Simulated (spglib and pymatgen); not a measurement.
## In3Sn3Au4: a form to analyse

```yaml
crystal:
  lattice:
    - [4.13938, -2.40078, 0.00000]
    - [4.13938, 2.40078, 0.00000]
    - [-0.09709, 0.00000, 12.72035]
  atoms:
    - { symbol: In, position: [0.66790, 0.66790, 0.41640] }
    - { symbol: In, position: [0.33250, 0.33250, 0.58660] }
    - { symbol: In, position: [0.33290, 0.33290, 0.90890] }
    - { symbol: Sn, position: [0.66700, 0.66700, 0.08740] }
    - { symbol: Sn, position: [0.00040, 0.00040, 0.74840] }
    - { symbol: Sn, position: [0.99940, 0.99940, 0.25260] }
    - { symbol: Au, position: [0.66710, 0.66710, 0.64010] }
    - { symbol: Au, position: [0.33310, 0.33310, 0.36050] }
    - { symbol: Au, position: [0.33300, 0.33300, 0.13540] }
    - { symbol: Au, position: [0.66670, 0.66670, 0.86380] }
```

Give the reciprocal lattice vectors (with 2π) and the volume of the Brillouin zone.

rows in 1/Å:
```
 0.7590  -1.3086   0.0058
 0.7590   1.3086   0.0058
 0.0000   0.0000   0.4939
```

Zone volume 0.9811 Å⁻³.

Reduce the Γ-centred 12×12×4 Monkhorst–Pack mesh by symmetry and time reversal: how many points are left?

164 of 576.

Structure: Materials Project mp-1224151, relaxed with DFT. By spglib and pymatgen, symprec 0.01 Å.
